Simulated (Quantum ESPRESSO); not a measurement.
## Quantum ESPRESSO run on Sr3SbP (P1, 5 atoms in the cell): self-consistent single point

Method: PBEsol, GBRV 1.5 ultrasoft (PBESOL) pseudopotentials (plane waves; Quantum ESPRESSO 7.5).

Input:

```fortran
&control
   calculation = 'scf'
   prefix = 'pwscf'
   outdir = './out'
   pseudo_dir = './'
   tprnfor = .true.
   tstress = .true.
/
&system
   ibrav = 0
   nat = 5
   ntyp = 3
   ecutwfc = 40
   ecutrho = 200
   occupations = 'smearing'
   smearing = 'gauss'
   degauss = 0.0036749
/
&electrons
   conv_thr = 1.0d-10
/
ATOMIC_SPECIES
Sr    87.6200  sr_pbesol_v1.uspp.F.UPF
Sb   121.7600  sb_pbesol_v1.4.uspp.F.UPF
P     30.9738  p_pbesol_v1.5.uspp.F.UPF
ATOMIC_POSITIONS bohr
Sr   -0.00556452    5.42523866    5.32522906
Sr    5.44796318    0.01591259    5.40866440
Sr    5.45993830    5.44188884    0.03600129
Sb   -0.04270475   -0.03515522    0.06813018
P     5.41092058    5.42266791    5.43251701
K_POINTS automatic
3 3 3  0 0 0
CELL_PARAMETERS angstrom
   5.74000000     0.00000000     0.00000000
   0.00000000     5.74000000     0.00000000
   0.00000000     0.00000000     5.74000000
```

The program printed (abridged):

```
     G-vector sticks info
     --------------------
     sticks:   dense  smooth     PW     G-vecs:    dense   smooth      PW
     Sum        1885    1481    421                61205    43507    6403

     bravais-lattice index     =            0
     lattice parameter (alat)  =      10.8470  a.u.
     unit-cell volume          =    1276.2398 (a.u.)^3
     number of atoms/cell      =            5
     number of atomic types    =            3
     number of electrons       =        50.00
     number of Kohn-Sham states=           30
     kinetic-energy cutoff     =      40.0000  Ry
     charge density cutoff     =     200.0000  Ry
     scf convergence threshold =      1.0E-10
     mixing beta               =       0.7000
     number of iterations used =            8  plain     mixing
     Exchange-correlation= SLA  PW   PSX  PSC
                           (   1   4  10   8   0   0   0)

     crystal axes: (cart. coord. in units of alat)
               a(1) = (   1.000000   0.000000   0.000000 )
               a(2) = (   0.000000   1.000000   0.000000 )
               a(3) = (   0.000000   0.000000   1.000000 )

     reciprocal axes: (cart. coord. in units 2 pi/alat)
               b(1) = (  1.000000  0.000000  0.000000 )
               b(2) = (  0.000000  1.000000  0.000000 )
               b(3) = (  0.000000  0.000000  1.000000 )

     ./sr_pbesol_v1.uspp.F.UPF
     Pseudo is Ultrasoft + core correction, Zval = 10.0
     Using radial grid of  883 points,  6 beta functions with:
     Q(r) pseudized with  6 coefficients,  rinner =    1.400   1.400   1.400
                                                       1.400   1.400

     ./sb_pbesol_v1.4.uspp.F.UPF
     Pseudo is Ultrasoft + core correction, Zval = 15.0
     Using radial grid of  891 points,  6 beta functions with:
     Q(r) pseudized with  8 coefficients,  rinner =    1.350   1.350   1.350
                                                       1.350   1.350

     ./p_pbesol_v1.5.uspp.F.UPF
     Pseudo is Ultrasoft + core correction, Zval =  5.0
     Using radial grid of  903 points,  6 beta functions with:
     Q(r) pseudized with  8 coefficients,  rinner =    1.300   1.300   1.300
                                                       1.300   1.300

     atomic species   valence    mass     pseudopotential
     Sr               10.00    87.62000     Sr( 1.00)
     Sb               15.00   121.76000     Sb( 1.00)
     P                 5.00    30.97380     P ( 1.00)

     No symmetry found

   Cartesian axes

     site n.     atom                  positions (alat units)
         1        Sr     tau(   1) = (  -0.0005130   0.5001590   0.4909390  )
         2        Sr     tau(   2) = (   0.5022540   0.0014670   0.4986310  )
         3        Sr     tau(   3) = (   0.5033580   0.5016940   0.0033190  )
         4        Sb     tau(   4) = (  -0.0039370  -0.0032410   0.0062810  )
         5        P      tau(   5) = (   0.4988390   0.4999220   0.5008300  )

     number of k points=    14  Gaussian smearing, width (Ry)=  0.0037
                       cart. coord. in units 2pi/alat
        k(    1) = (   0.0000000   0.0000000   0.0000000), wk =   0.0740741
        k(    2) = (   0.0000000   0.0000000   0.3333333), wk =   0.1481481
        k(    3) = (   0.0000000   0.3333333   0.3333333), wk =   0.1481481
   [... 11 lines left out ...]

     Dense  grid:    61205 G-vectors     FFT dimensions: (  50,  50,  50)

     Smooth grid:    43507 G-vectors     FFT dimensions: (  45,  45,  45)

     Initial potential from superposition of free atoms

     starting charge      48.9075, renormalised to      50.0000

     negative rho (up, down):  1.920E-01 0.000E+00

     Self-consistent Calculation

     iteration #  1     ecut=    40.00 Ry     beta= 0.70
     Davidson diagonalization with overlap
     ethr =  1.00E-02,  avg # of iterations =  2.9

     negative rho (up, down):  1.889E-01 0.000E+00

     total energy              =    -410.32009717 Ry
     estimated scf accuracy    <       0.80355348 Ry

     iteration #  2     ecut=    40.00 Ry     beta= 0.70
     Davidson diagonalization with overlap
     ethr =  1.61E-03,  avg # of iterations =  3.6

     negative rho (up, down):  1.925E-01 0.000E+00

     total energy              =    -410.49490419 Ry
     estimated scf accuracy    <       0.38758503 Ry

     iteration #  3     ecut=    40.00 Ry     beta= 0.70
     Davidson diagonalization with overlap
     ethr =  7.75E-04,  avg # of iterations =  2.6

     negative rho (up, down):  1.943E-01 0.000E+00

     total energy              =    -410.58745944 Ry
     estimated scf accuracy    <       0.01357340 Ry

   [... 7 blocks of this kind left out ...]

     iteration # 11     ecut=    40.00 Ry     beta= 0.70
     Davidson diagonalization with overlap
     ethr =  2.07E-11,  avg # of iterations =  4.0

     negative rho (up, down):  1.948E-01 0.000E+00

     total energy              =    -410.59071897 Ry
     estimated scf accuracy    <          8.7E-10 Ry

     iteration # 12     ecut=    40.00 Ry     beta= 0.70
     Davidson diagonalization with overlap
     ethr =  1.75E-12,  avg # of iterations =  2.6

     negative rho (up, down):  1.948E-01 0.000E+00

     End of self-consistent calculation

          k = 0.0000 0.0000 0.0000 (  5449 PWs)   bands (ev):

   -29.3318 -29.3011 -29.2992 -21.5422 -21.5421 -21.5419 -21.5414 -21.5413
   -11.5100 -11.5092 -11.5089 -11.3802 -11.3792 -11.3789 -11.2460 -11.2445
   -11.2440  -3.2827  -1.7146   4.9862   4.9870   4.9879   6.1386   6.1413
     6.1421   6.4017   6.8332   6.8410   7.2168   7.2206

          k = 0.0000 0.0000 0.3333 (  5458 PWs)   bands (ev):

   -29.3248 -29.3079 -29.2992 -21.5422 -21.5421 -21.5419 -21.5414 -21.5412
   -11.4772 -11.4762 -11.4645 -11.3933 -11.3921 -11.3814 -11.3267 -11.2649
   -11.2643  -2.9937  -1.6511   4.0187   4.4359   4.9845   4.9855   5.5143
     5.5155   7.3279   7.4351   7.4425   8.4708   8.4721

   [... 12 blocks of this kind left out ...]

     the Fermi energy is     6.2762 ev

!    total energy              =    -410.59071898 Ry
     estimated scf accuracy    <          1.7E-11 Ry
     smearing contrib. (-TS)   =      -0.00000029 Ry
     internal energy E=F+TS    =    -410.59071868 Ry

     The total energy is F=E-TS. E is the sum of the following terms:
     one-electron contribution =    -166.84137733 Ry
     hartree contribution      =      98.15296946 Ry
     xc contribution           =    -103.79482754 Ry
     ewald contribution        =    -238.10748328 Ry

     convergence has been achieved in  12 iterations

     negative rho (up, down):  1.948E-01 0.000E+00

     Forces acting on atoms (cartesian axes, Ry/au):

     atom    1 type  1   force =     0.00056778    0.00084903    0.00005095
     atom    2 type  1   force =     0.00043858   -0.00254363   -0.00002100
     atom    3 type  1   force =     0.00043003    0.00084638   -0.00696356
     atom    4 type  2   force =    -0.00138631   -0.00036232    0.00246549
     atom    5 type  3   force =    -0.00005007    0.00121055    0.00446813

     Total force =     0.009309     Total SCF correction =     0.000007

     negative rho (up, down):  1.948E-01 0.000E+00
          total   stress  (Ry/bohr**3)                   (kbar)     P=      -13.10
  -0.00008972   0.00000024  -0.00000034          -13.20        0.04       -0.05
   0.00000024  -0.00008965  -0.00000049            0.04      -13.19       -0.07
  -0.00000034  -0.00000049  -0.00008785           -0.05       -0.07      -12.92

   JOB DONE.
```

The run converged in 12 iterations.

The starting cell comes from a database of computed structures (which also holds hypothetical and non-ambient phases and stackings), without a prior relaxation at this level. Its atoms were displaced at random from the sites of space group no. 221.

Cost on one core of a shared machine: roughly 2 min.
